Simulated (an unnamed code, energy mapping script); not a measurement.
# TlFeTe2: exchange couplings from total energies

Aim: the exchange couplings of TlFeTe2 from the energies of a few collinear orders, and the ordering temperature that they give.

Program: the unnamed code. Level of theory: HSE06; plane waves, collinear spin, no spin–orbit coupling. Results are calculated unless marked as measured.

Most raw output is cut from this account.

## 1. The starting structure

The structure is monoclinic, space group Cm (No. 8). The conventional cell has a = 6.967 Å, b = 4.223 Å, c = 8.239 Å, α = 90.00°, β = 105.90°, γ = 90.00°. Nearest to Fe lie 6 Te at 2.78 to 2.84 Å. Tl has 6 Te at 3.40 to 3.44 Å nearest. Nearest to Te lie 3 Fe at 2.78 to 2.84 Å and 3 Tl at 3.40 to 3.42 Å. Nearest to Te lie 3 Fe at 2.78 to 2.82 Å and 3 Tl at 3.43 to 3.44 Å. invented: TlCrS2 (R3m) with Te for S, Fe for Cr. Farther neighbours and most contacts between anions are not listed.

This cell was built for the study (invented: TlCrS2 (R3m) with Te for S, Fe for Cr), not taken from an experiment; the compound need not form in this structure.

The cell was relaxed beforehand in the unnamed code under PBE with U = 3.6 eV on Fe d, ortho-atomic projectors, from parallel moments.

A hybrid functional removes part of the self-interaction of all shells with no element-specific parameter, at many times the cost.

## 2. Order 1: parallel, cell A of 8 atoms

Each cell gets its own parallel run on the same mesh, so that most of the mesh error cancels in the differences.

The input, input.yaml:

```yaml
crystal:
  lattice:
    - [-4.072521077, -0.086674958, -0.013960418]
    - [0.150125431, 7.227163336, -0.013960418]
    - [1.982408619, -1.14454415, -7.914891857]
  atoms:
    - { symbol: Fe, position: [0.996962604, 0.998987534, 0.001035699], spin: 4.0 }
    - { symbol: Fe, position: [0.496962604, 0.498987534, 0.001035699], spin: 4.0 }
    - { symbol: Tl, position: [0.75910584, 0.919701946, 0.50058914] }
    - { symbol: Tl, position: [0.25910584, 0.419701947, 0.50058914] }
    - { symbol: Te, position: [0.401119624, 0.800373208, 0.809613748] }
    - { symbol: Te, position: [0.901119624, 0.300373208, 0.809613748] }
    - { symbol: Te, position: [0.092761933, 0.697587311, 0.188661412] }
    - { symbol: Te, position: [0.592761933, 0.197587311, 0.188661412] }
magnetization:
  spin_polarized: true
kpoints:
  mp_grid: { grid: [4, 3, 2] }
hamiltonian:
  xc: hse06
scf:
  occupations: { method: fermi_dirac, width: 0.05 }
output:
  eigenvalues: true
```

Command:

```console
dft run input.yaml --threads 4 --pin off --max-ram 8192MiB --backend cpu --events-out ev --progress --plain --runs-dir out
```

Elapsed: 19 min, on 4 threads of Arm Neoverse V1, shared host; peak memory 4.7 GiB; 76 min of CPU time.

Spin moment in the sphere by atom:

| atom | spin moment in the sphere (μB) |
| --- | --- |
| Fe1 | 3.43 |
| Fe2 | 3.43 |
| Tl3 | 0.02 |
| Tl4 | 0.02 |
| Te5 | -0.14 |
| Te6 | -0.14 |
| Te7 | -0.15 |
| Te8 | -0.15 |

The run ends ferromagnetic.

## 3. Order 2: compensated +−, cell A of 8 atoms

Reversing part of the moments probes the couplings between the two sets.

Changes to input.yaml since step 2:

```diff
@@ -7,3 +7,3 @@
     - { symbol: Fe, position: [0.996962604, 0.998987534, 0.001035699], spin: 4.0 }
-    - { symbol: Fe, position: [0.496962604, 0.498987534, 0.001035699], spin: 4.0 }
+    - { symbol: Fe, position: [0.496962604, 0.498987534, 0.001035699], spin: -4.0 }
     - { symbol: Tl, position: [0.75910584, 0.919701946, 0.50058914] }
```

Elapsed: 22 min, on 4 threads; peak memory 4.6 GiB.

The run was stopped unfinished when the time set aside for it ran out, so what it printed is not taken as a result.

## 4. Parallel start in cell B (8 atoms)

The parallel order again, as the reference for this cell.

This run holds the same structure in another cell (a 4.073 → 4.223 Å, b 7.229 → 6.967 Å, α 97.6 → 105.9°, β 103.6 → 90.0°, γ 92.4 → 90.0°).

input.yaml, the sections that differ from step 3:

```yaml
crystal:
  lattice:
    - [-2.111323254, -3.656919147, 0.0]
    - [-6.0337189, 3.483569231, -0.027920836]
    - [1.982408619, -1.14454415, -7.914891857]
  atoms:
    - { symbol: Fe, position: [0.5, 0.497975069, 0.001035699], spin: 4.0 }
    - { symbol: Fe, position: [0.0, 0.997975069, 0.001035699], spin: 4.0 }
    - { symbol: Tl, position: [0.5, 0.339403893, 0.50058914] }
    - { symbol: Tl, position: [0.0, 0.839403893, 0.50058914] }
    - { symbol: Te, position: [0.5, 0.100746416, 0.809613748] }
    - { symbol: Te, position: [0.0, 0.600746416, 0.809613748] }
    - { symbol: Te, position: [0.5, 0.895174622, 0.188661412] }
    - { symbol: Te, position: [0.0, 0.395174622, 0.188661412] }
# magnetization, kpoints, hamiltonian, scf, output: as in step 3
```

The job ended after 2.2 min (4 threads; peak memory 3.9 GiB).

The run was stopped unfinished when the time set aside for it ran out, so what it printed is not taken as a result.

## 5. From energies to couplings

Each energy difference is a sum of couplings weighted by the pairs that the order reverses. A few near shells are fitted to the differences by least squares. Energies are those extrapolated to zero occupation width, not the free energies F.

The orders that converged (zero: parallel moments in the same cell):

| order | atoms | energy (meV a magnetic atom) | moments (μB) | moments kept as typed |
| --- | --- | --- | --- | --- |
| parallel in cell A | 8 | 0.00 | 3.43 | yes |

No pair of orders in one cell converged with its signs kept, so no coupling can be fitted.

## 6. Outcome

```json
{"couplings": "not obtained"}
```

Too few runs finished in the time allowed to form a difference.

[Logs and program files are shortened in this print: banners, set-up blocks, solver, clock and traceback lines can be left out without a mark of their own.]

[Logs are printed without paths, hosts, clocks, repeated set-up lines and the standing remarks that a program may print on its own settings, such as how far it seeks lower states.]

[Hosts, paths, dates, database ids (printed as entryN), source tags and the programs' standing remarks are cut or masked in the printed files.]

[Where a cell is said to come from a database of computed structures, the database is the Materials Project.]
